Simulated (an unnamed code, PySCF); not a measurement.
Noncovalent pair: CHN (SMILES C#N) (first 3 atoms) with AsH3 (SMILES [AsH3]); geometry from B3LYP-D3(BJ)/def2-TZVP.
(charge 0, multiplicity 1):
```xyz
7

C      0.6796     0.2139    -0.3960
N      1.2349     0.0147     0.5863
H      0.1602     0.3996    -1.3091
As    -0.1062    -0.0805     3.7093
H      1.1167     0.8218     3.7975
H      0.7493    -1.3324     3.5744
H     -0.1859    -0.2243     5.2290
```

Basis-set superposition error: the interaction energy with monomers in their own basis, and in the dimer's basis (counterpoise).

Run with the unnamed code with Gaussian orbitals; PySCF for 6-31G* rows. Each number belongs to the level named beside it.

```tsv
level	uncorrected (kcal/mol)	counterpoise (kcal/mol)	difference
HF/6-31G*	-0.46	0.02	0.48
PBE/def2-TZVPPD	-0.74	-0.65	0.09
revPBE/def2-TZVPPD	0.22	0.31	0.09
B3LYP/def2-TZVPPD	-0.18	-0.09	0.09
PBE0/def2-TZVPPD	-0.70	-0.62	0.08
MP2/6-31G*	-1.67	-0.64	1.03
MP2/aug-cc-pVDZ	-1.86	-1.31	0.55
MP2/aug-cc-pVTZ	-1.70	-1.48	0.23
SCS-MP2/aug-cc-pVDZ	-1.56	-0.98	0.57
CCSD/aug-cc-pVDZ	-1.41	-0.88	0.53
```

The error is largest for MP2/6-31G* (1.03 kcal/mol) and smallest for PBE0/def2-TZVPPD (0.08 kcal/mol).
